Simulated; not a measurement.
Worked example: self-consistent single point of a (001) slab of Li2Se (cut from a parent of space group no. 225; 6 atoms in the cell).

Method: PBEsol, default PAW files made with PBE (plane waves).

The change in words: vacuum of 8 angstrom (first run: 14 Å). Reference geometry:
```yaml
crystal:
  lattice:
    - [4.27358, 0.00000, 0.00000]
    - [-4.27358, 4.27358, 0.00000]
    - [0.00000, 0.00000, 18.46410]
  atoms:
    - { symbol: Li, position: [0.50000, 0.50000, 0.54030] }
    - { symbol: Li, position: [0.50000, 0.00000, 0.54030] }
    - { symbol: Li, position: [0.50000, 0.00000, 0.37911] }
    - { symbol: Li, position: [0.50000, 0.50000, 0.37911] }
    - { symbol: Se, position: [0.00000, 0.00000, 0.62089] }
    - { symbol: Se, position: [0.00000, 0.50000, 0.45971] }
```

Reference input (self-consistent single point, DFT, PBEsol, plane waves, default PAW files made with PBE): kpoints.mp_grid.grid = 11 11 1; hamiltonian.xc = pbesol; hamiltonian.pseudopotentials = {kind: paw} (the program's default PAW files); scf.occupations.method = gaussian; scf.occupations.width = 0.272 eV; efield.axis = 3; efield.dipole_correction = true. This run's input differs from it in these lines:

Input for the program:
```diff
@@ -4,10 +4,10 @@
     - [-4.273578, 4.273578, 0.000000]
-    - [0.000000, 0.000000, 18.464100]
+    - [0.000000, 0.000000, 12.464102]
   atoms:
-    - { symbol: Li, position: [0.500000, 0.500000, 0.540297] }
-    - { symbol: Li, position: [0.500000, 0.000000, 0.540297] }
-    - { symbol: Li, position: [0.500000, 0.000000, 0.379114] }
-    - { symbol: Li, position: [0.500000, 0.500000, 0.379114] }
-    - { symbol: Se, position: [0.000000, 0.000000, 0.620886] }
-    - { symbol: Se, position: [0.000000, 0.500000, 0.459708] }
+    - { symbol: Li, position: [0.500000, 0.500000, 0.559695] }
+    - { symbol: Li, position: [0.500000, 0.000000, 0.559695] }
+    - { symbol: Li, position: [0.500000, 0.000000, 0.320922] }
+    - { symbol: Li, position: [0.500000, 0.500000, 0.320922] }
+    - { symbol: Se, position: [0.000000, 0.000000, 0.679078] }
+    - { symbol: Se, position: [1.000000, 0.500000, 0.440312] }
 kpoints:
```

The program printed (abridged):

```
SCF iter   1: F=—  HF=-11663.988796 eV  |F-HF|=—  |Δ(HF+E_count)|=         —  Δρ=4.23e-3  dr2=4.76e-1  ethr=1.77e-3  p=-0.376 e·Å  D=-2.99e-1 V/Å  ΔV_dip=3.73 eV  dr2_dipole=3.59e-1  V_vac-E_F(+/−)=6.96/3.19 eV  ⟨swp⟩=7.2  Hψ=2735  notcnv=0
all-band conjugate gradients solve this SCF's bands
efield: sawtooth ramp at fractional position 0.9500 (placed from the atoms, in the widest stretch of the axis that holds none …
   [... lines left out ...]
WARN: efield: at this solve's end the planar-averaged density reaches 3.93e-3 e/Å³ inside the ramp window [0.8698, 0.1302] (bound 1e-5 e/Å³) …
SCF 1 converged in 9 iterations: F = -11663.962799 eV  dr2 = 1.54e-8
Free energy (F): -11663.962799 eV
Internal energy: -11663.782415 eV  (E = F + TS)
E sigma→0 (E₀):  -11663.872607 eV
Entropy (-TS):   -0.180383 eV (-30.064 meV/atom)
Fermi energy:    -0.385076 eV
Dipole field:    D = -0.301142 V/Å  (p = -0.378839 e·Å, saw-weighted, corrected)
Work function:   Φ+ = withheld (plateau slope 1.2e-1 eV/Å)   Φ− = withheld (plateau slope 4.2e-1 eV/Å)
Levels:          The Fermi level and band energies are counted from a zero that moves with the ramp; work functions are not
Vacuum region:   at the solve's end the planar-averaged density reaches 3.93e-3 e/Å³ inside the ramp window [0.8698, 0.1302] (bound 1e-5 e/Å³)
--- Forces (eV/Å), atoms counted from 1 ---
  atom   1  Li     0.00000000     0.00000000     0.63667676
  atom   2  Li    -0.00000000     0.00000000     0.63667676
  atom   3  Li    -0.00000000     0.00000000     0.42333506
  atom   4  Li     0.00000000    -0.00000000     0.42333506
  atom   5  Se     0.00000000     0.00000000    -0.82883809
  atom   6  Se     0.00000000    -0.00000000    -1.27209343
```

The run converged in 9 iterations. Against the reference run the free energy rises by 1.3 meV/atom and the largest force moves little (1.277 to 1.272 eV/Å).

The starting cell comes from a database of computed structures (which also holds hypothetical and non-ambient phases and stackings), without a prior relaxation at this level. The slab is cut from that crystal, and its faces are unrelaxed. Its lattice was rescaled in the plane by a random factor within 2.5 % of one. Spin polarisation is off, though cut faces can carry moments; the slab shows no gap. Forces in this geometry exceed 1 eV/Å.
